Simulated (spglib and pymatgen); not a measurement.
Na$_{3}$AlTe$_{3}$: monoclinic, a = 8.0441 Å, b = 7.7546 Å, c = 16.1420 Å, α = 90.00°, β = 119.47°, γ = 90.00°.

### Question
Compute d for (2 -2 1) and (-1 -1 2) and their interplanar angle.

### Answer
d(2 -2 1) = 2.403 Å, d(-1 -1 2) = 5.179 Å, angle between normals 77.3°; both lie in the zone [-3 -5 -4].

### Question
Compute d for (1 -2 1) and (-1 2 3) and their interplanar angle.

### Answer
d(1 -2 1) = 3.132 Å, d(-1 2 3) = 3.124 Å, angle between normals 127.1°; both lie in the zone [-2 -1 0].

### Question
Give the spacings of the planes (-1 3 0) and (2 -1 2) and the angle between them.

### Answer
d(-1 3 0) = 2.425 Å, d(2 -1 2) = 2.512 Å, angle between normals 127.8°; both lie in the zone [6 2 -5].

Coordinates from mp-9680 of the Materials Project (computed, not measured). (spglib and pymatgen; tolerance 0.01 Å.)
